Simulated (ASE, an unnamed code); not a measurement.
A thermal frame of Li (bcc), cell Li54, begun in the crystal structure [in the CHGNet run: it stayed crystalline; mean temperature 414 K (target 420 K); density 0.54 g/cm³], from MD with the machine-learned potential CHGNet 0.3.0 in ASE at 420 K. Method: PBE (plane waves, PAW; the unnamed code).

```json
{
  "plane_wave_cutoff": "420 eV",
  "k-points": "one point, (1/4, 1/4, 1/4)",
  "Fermi-Dirac width": "0.086 eV",
  "spin": "not polarised; no spin-orbit coupling"
}
```

A check of the k-sampling: on the last frame of the same run a denser mesh moved the PBE forces by 0.016 eV/Å rms, the static pressure by -0.02 GPa and the free energy by -10 meV/atom. CHGNet's forces on these frames are only 0.81 times the DFT ones, so the atoms are displaced more than DFT's own dynamics would at this temperature.

```xyz
54
Lattice="10.4538 0.0000 0.0000 0.0000 10.4538 0.0000 0.0000 0.0000 10.4538" Properties=species:S:1:pos:R:3 pbc="T T T"
Li    -0.5052    -0.3330     0.0812
Li     1.4036     2.2320     1.9195
Li    -0.0096     0.8339     3.5924
Li     1.5385     1.8938     5.9845
Li    -0.3904    -0.3289     7.1279
Li     1.7003     1.8821     9.3004
Li    -0.3389     3.8732     0.0923
Li     1.5371     5.3568     1.8624
Li    -0.3011     3.7197     3.8328
Li     1.7399     4.8589     5.8427
Li    -0.2795     3.9225     7.2447
Li     1.6384     5.2420     8.9871
Li     0.0310     6.9318    -0.2125
Li     1.1918     8.6719     2.7139
Li    -0.0966     6.9866     3.9795
Li     2.1655     8.4653     6.0948
Li    -0.1872     6.7755     7.0368
Li     1.6555     8.8848     9.1191
Li     2.9412    -0.1574     0.5391
Li     5.0157     1.6151     2.0522
Li     3.7350     0.3637     3.9523
Li     4.8982     1.9731     5.7835
Li     3.4202     0.3766     7.7207
Li     5.1922     1.7861     9.1676
Li     3.5860     3.5350     0.3644
Li     4.4587     5.6515     1.9488
Li     3.0221     3.5996     3.6800
Li     5.1278     4.9889     5.4082
Li     3.7548     3.7906     7.6530
Li     5.0903     5.9191     9.4021
Li     3.3405     7.0438    -0.0283
Li     4.3129     8.7390     2.3516
Li     3.1655     7.0253     4.2452
Li     5.0010     9.1328     5.6345
Li     3.5308     6.6042     7.1665
Li     4.9483     9.0667     9.2207
Li     6.3339    -0.1343     0.5179
Li     8.4047     1.5783     1.7490
Li     6.8810     0.1904     3.4571
Li     8.3020     1.7367     5.5431
Li     6.7528     0.2277     7.1777
Li     8.8086     1.9713     8.4887
Li     6.4903     3.5219     0.3507
Li     8.3448     5.3418     1.9166
Li     6.8784     3.5893     3.7520
Li     8.3603     5.2022     5.3618
Li     6.9554     3.9434     7.2528
Li     7.9489     5.7424     8.9953
Li     6.6707     7.3953     0.7184
Li     8.6735     9.0040     2.4467
Li     6.4187     6.7237     3.6953
Li     8.6971     8.7754     5.2583
Li     6.9424     7.2793     7.1595
Li     7.8047     8.7453     9.2817
```

### Question
Give the forces on atoms 9, 11, 17, 22, 31, 38, 41, 46, 50, 54 (eV/Å), the static pressure (no kinetic part).

### Answer

```tsv
atom	Fx Fy Fz
Li9	0.031 -0.007 -0.048
Li11	-0.161 -0.150 0.119
Li17	-0.031 0.229 0.218
Li22	0.216 0.145 -0.076
Li31	-0.644 0.480 0.363
Li38	0.149 0.361 -0.216
Li41	0.035 -0.129 0.175
Li46	0.065 0.336 0.039
Li50	0.009 -0.318 -0.346
Li54	0.450 0.150 -0.340
```
- static pressure (no kinetic part) = 0.08 GPa
